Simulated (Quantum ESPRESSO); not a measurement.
# Electric field gradients in Sr₂H₃I

```xyz
6
Lattice="4.2427 0.0000 0.0000 -2.1214 3.6743 0.0000 0.0000 0.0000 7.6827" Properties=species:S:1:pos:R:3 pbc="T T T"
Sr     2.1214     1.2248     5.2140
Sr     0.0000     2.4495     2.4688
H      0.0000     0.0000     3.8414
H      2.1214     1.2248     2.7447
H      0.0000     2.4495     4.9381
I      0.0000     0.0000     0.0000
```
Geometry: a computed entry of the Materials Project; it was not checked against measured cells. It is Sr2H3I in P-3m1; whether this form has been observed was not checked. Stability against distortions was not tested.

Computed: field gradients by the PAW reconstruction of the field gradient on a scalar-relativistic PBE ground state (a modified build of Quantum ESPRESSO, JTH datasets), 30 Ha, k-mesh 6×6×3 through Γ.

```csv
site,site symmetry,Vzz (a.u.),η_Q,∣C_Q∣ (MHz)
"Sr (atoms 1, 2)",3m,0.318,0.00,22.8 (⁸⁷Sr)
H1 (atom 3),-3m,under 0.02,–,under 0.013 (²H)
"H2 (atoms 4, 5)",3m,under 0.02,–,under 0.013 (²H)
I (atom 6),-3m,1.131,0.00,185 (¹²⁷I)
```

Quadrupole moments taken as inputs (sizes, barn, from the tables of PySCF and pymatgen): ⁸⁷Sr 0.305, ²H 0.00286, ¹²⁷I 0.696.

Convention: |Vzz| is the largest principal value, η_Q = (Vxx − Vyy)/Vzz, |C_Q| = |eQVzz/h|. Cores are frozen. Sr, I had no test against all-electron runs. Spin–orbit coupling is left out, a limit on I.
